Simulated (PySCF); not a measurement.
Gas-phase reaction: 2 C2H5OH → 2 CH3OH + C2H4

Computed with PySCF and rigid-rotor harmonic-oscillator thermochemistry at 1 bar. 'Table' is the NASA 1993 thermochemical table (part measured, part estimated). † marks an energy on the PBE0/def2-TZVP geometry and frequencies; other levels use their own. CCSD(T) freezes the core. All species are closed-shell singlets. CCSD(T) isn't extrapolated to the basis-set limit.

Levels: a) PBE0/def2-TZVP; b) BLYP/def2-TZVP†; c) CCSD(T)/def2-TZVPP†; d) LDA/def2-TZVP†.

Task: Order the levels by the distance of their ΔH°(298 K) from the table for this reaction, closest first.

Result: c (-1 kJ), a (+13 kJ), b (-31 kJ), d (+51 kJ)

The table gives 121 kJ. The order holds for this reaction alone, and for the 1993 entries, some of which have been revised since.
